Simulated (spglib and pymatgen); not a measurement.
An unreduced description of a crystal follows.

```
CELL_PARAMETERS angstrom
      4.81505     8.33991     3.53264
     -4.81505     8.33991     0.00000
     -4.81505     8.33991     3.53264
ATOMIC_POSITIONS crystal
  Cl 0.55362 0.67480 0.61050
  Cl 0.20384 0.67480 0.96029
  Cl 0.77036 0.95806 0.89376
  Cl 0.42058 0.60828 0.24355
  Cl 0.77036 0.60828 0.89376
  Cl 0.20384 0.32502 0.96029
  Er 0.32043 0.05821 0.34369
  Er 0.65377 0.22488 0.51036
```

**Question.** Determine the space group and list the independent atoms.

**Answer.** Hexagonal, point group 6/mmm, Pearson symbol hP8; the primitive cell holds 8 atoms. Sites, in one of the equivalent choices of origin:

Space group P6₃/mmc (No. 194); a = b = 9.6301 Å, c = 3.5326 Å, α = β = 90.00°, γ = 120.00°

```csv
atom,site,symmetry,x,y,z
Er,2d,-6m2,0.6667,0.3333,0.2500
Cl,6h,mm2,0.2167,0.4335,0.2500
```

Structure: Materials Project mp-863029, relaxed with DFT. Worked out with spglib and pymatgen to 0.01 Å.
